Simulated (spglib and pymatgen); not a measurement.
# KMn(SeO4)2 in P-1

Space group P-1 (No. 2); a = 4.9410 Å, b = 5.1167 Å, c = 8.1497 Å, α = 83.25°, β = 85.65°, γ = 67.68°

| atom | site | symmetry | x | y | z |
|---|---|---|---|---|---|
| K | 1b | -1 | 0.0000 | 0.0000 | 0.5000 |
| Mn | 1a | -1 | 0.0000 | 0.0000 | 0.0000 |
| Se | 2i | 1 | 0.6179 | 0.6299 | 0.2033 |
| O | 2i | 1 | 0.2452 | 0.7776 | 0.1865 |
| O | 2i | 1 | 0.2371 | 0.2337 | 0.9640 |
| O | 2i | 1 | 0.3140 | 0.3062 | 0.6148 |
| O | 2i | 1 | 0.7240 | 0.2828 | 0.1885 |

### Question
Generate every atomic position in the conventional cell.

### Answer
12 atoms, in fractional coordinates:

| atom | x | y | z |
|---|---|---|---|
| K | 0.0000 | 0.0000 | 0.5000 |
| Mn | 0.0000 | 0.0000 | 0.0000 |
| Se | 0.3821 | 0.3701 | 0.7967 |
| Se | 0.6179 | 0.6299 | 0.2033 |
| O | 0.2452 | 0.7776 | 0.1865 |
| O | 0.7548 | 0.2224 | 0.8135 |
| O | 0.2371 | 0.2337 | 0.9640 |
| O | 0.7629 | 0.7663 | 0.0360 |
| O | 0.3140 | 0.3062 | 0.6148 |
| O | 0.6860 | 0.6938 | 0.3852 |
| O | 0.2760 | 0.7172 | 0.8115 |
| O | 0.7240 | 0.2828 | 0.1885 |

The structure is the DFT-relaxed one (GGA, GGA+U or r2SCAN) of Materials Project entry mp-555354. Worked out with spglib and pymatgen to 0.01 Å.
